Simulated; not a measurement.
Space group P-6m2 (No. 187); a = b = 3.484 Å, c = 2.488 Å, α = β = 90.00°, γ = 120.00°

```csv
atom,site,symmetry,x,y,z
Ni,1a,-6m2,0.0000,0.0000,0.0000
Si,1f,-6m2,0.6667,0.3333,0.5000
```

The cell is strained by +3 % along [010]; perpendicular directions and fractional coordinates are kept.

Which space group has the crystal after this change?

Orthorhombic, point group mm2 (order 4, from 12), Pearson symbol oS4. (No energy is implied.) Sites in one of the equivalent settings:

Space group Amm2 (No. 38); a = 2.4884 Å, b = 3.5884 Å, c = 6.0343 Å, α = β = γ = 90.00°

```
atom  site  symmetry       x       y       z
----  ----  --------  ------  ------  ------
Ni      2a       mm2  0.0000  0.0000  0.0000
Si      2b       mm2  0.5000  0.5000  0.8333
```

The structure was relaxed: PBE, not spin-polarised, no dispersion term. The cell is a decorated prototype, which may or may not be a known phase. Worked out with spglib and pymatgen to 0.01 Å.
